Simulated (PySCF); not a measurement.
Gas-phase reaction: WO2F2 + 2 Cl2 = WOCl4 + 2 F + O

Computed with PySCF (xtb for GFN2) and rigid-rotor harmonic-oscillator thermochemistry at 1 bar. † marks an energy on the PBE0/def2-TZVP geometry and frequencies; other levels use their own. MP2 and CCSD(T) freeze the core. Open shells (unrestricted): F (multiplicity 2, electronic degeneracy 6), O (multiplicity 3, electronic degeneracy 9); the rest are closed-shell singlets. GFN2 has no spin-polarisation term. Spin-orbit splitting is ignored; it lowers the true energy and changes the entropy of F, O. B3LYP is the form with VWN-RPA correlation. W: scalar-relativistic def2 core potential, no spin-orbit coupling. WO2F2: computed as isolated molecules; such fragments, hydroxides, amides, oligomers or adducts are transient or little studied in the gas. MP2 isn't extrapolated to the basis-set limit; its ΔH°(298 K) is 720.6 kJ in def2-SVP and 795.8 kJ in def2-TZVPP. CCSD(T) isn't extrapolated to the basis-set limit. The harmonic model lacks anharmonicity and excited electronic states, which grow with temperature; levels with a mode under 35 cm⁻¹ are left out. Soft modes under 120 cm⁻¹ make the harmonic entropy rough for WOCl4. Warning, large T1 diagnostic: WO2F2, WOCl4 (CCSD(T)/def2-SVP†). Warning, point group unlike the PBE0 one: WO2F2 (GFN2-xTB).

```csv
level,"ΔE electronic, kJ","ΔH°(298 K), kJ","ΔS°(298 K), J/K","ΔG°(2000 K), kJ"
B3LYP/def2-TZVP†,804,799,105,545
BLYP/def2-TZVP†,876,871,105,617
CCSD(T)/def2-SVP†,677,673,105,418
GFN2-xTB,1031,1029,101,790
MP2/def2-SVP†,725,721,105,466
MP2/def2-TZVPP†,801,796,105,541
PBE/def2-SVP,858,854,104,605
```
ΔH° is lowest at CCSD(T)/def2-SVP† and highest at GFN2-xTB. No reference value is set beside these.
